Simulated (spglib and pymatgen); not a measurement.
Space group Fd-3m, origin choice 1 (No. 227); a = b = c = 12.1398 Å, α = β = γ = 90.00°

```tsv
atom	site	symmetry	x	y	z
Mg	48f	2.mm	0.0000	0.0000	0.3003
Mg	16c	.-3m	0.1250	0.1250	0.1250
B	8a	-43m	0.0000	0.0000	0.0000
Rh	32e	.3m	0.3457	0.3457	0.3457
```

**Question.** How many optical modes are there at Γ, of which symmetry, and which show in IR and Raman spectra?

**Answer.** Point group m-3m, 26 atoms in the primitive cell, 78 modes. Γ = 2A1g + 2Eg + 3T1g + 6T2g + 3A2u + 3Eu + 8T1u + 4T2u. Acoustic: T1u. IR active: 7T1u. Raman active: 2A1g + 2Eg + 6T2g. Silent: 3T1g + 3A2u + 3Eu + 4T2u. (Labels as in phonopy's character tables, standard setting.)

Coordinates from mp-568621 of the Materials Project (computed, not measured). (spglib and pymatgen; tolerance 0.01 Å.)
